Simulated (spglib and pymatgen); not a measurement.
# Dy$_{3}$(CuGe)$_{4}$ structure problem

Given:

```cif
data_Cu4Dy3Ge4
_chemical_formula_sum 'Dy3 Cu4 Ge4'
_space_group_name_H-M_alt 'P 1'
_space_group_IT_number 1
_cell_length_a 7.94716
_cell_length_b 7.94716
_cell_length_c 7.94716
_cell_angle_alpha 149.576
_cell_angle_beta 130.870
_cell_angle_gamma 58.892
loop_
_space_group_symop_operation_xyz
  'x, y, z'
loop_
_atom_site_label
_atom_site_type_symbol
_atom_site_fract_x
_atom_site_fract_y
_atom_site_fract_z
_atom_site_occupancy
Dy1 Dy 0.86931 0.86931 0.00000 1
Dy2 Dy 0.13069 0.13069 0.00000 1
Dy3 Dy 0.50000 0.00000 0.50000 1
Cu1 Cu 0.85774 0.66880 0.18894 1
Cu2 Cu 0.14226 0.33120 0.81106 1
Cu3 Cu 0.47986 0.66880 0.81106 1
Cu4 Cu 0.52014 0.33120 0.18894 1
Ge1 Ge 0.28337 0.78337 0.50000 1
Ge2 Ge 0.71663 0.21663 0.50000 1
Ge3 Ge 0.80892 0.50000 0.30892 1
Ge4 Ge 0.19108 0.50000 0.69108 1
```

Problem. What is the symmetry of this crystal? Give space group, standard cell and sites.

Solution. Orthorhombic, point group mmm, Pearson symbol oI22; the primitive cell holds 11 atoms. Sites, in one of the equivalent choices of origin:

Space group Immm (No. 71); a = 4.171 Å, b = 6.608 Å, c = 13.841 Å, α = 90.00°, β = 90.00°, γ = 90.00°

```json
[
 {"atom": "Dy", "site": "4i", "symmetry": "mm2", "x": "0.0000", "y": "0.0000", "z": "0.1307"},
 {"atom": "Dy", "site": "2d", "symmetry": "mmm", "x": "0.0000", "y": "0.5000", "z": "0.0000"},
 {"atom": "Cu", "site": "8l", "symmetry": "m..", "x": "0.0000", "y": "0.1889", "z": "0.3312"},
 {"atom": "Ge", "site": "4j", "symmetry": "mm2", "x": "0.0000", "y": "0.5000", "z": "0.2166"},
 {"atom": "Ge", "site": "4h", "symmetry": "m2m", "x": "0.5000", "y": "0.1911", "z": "0.0000"}
]
```

The structure is the DFT-relaxed one (GGA, GGA+U or r2SCAN) of Materials Project entry mp-22039. Analysis: spglib and pymatgen, 0.01 Å.
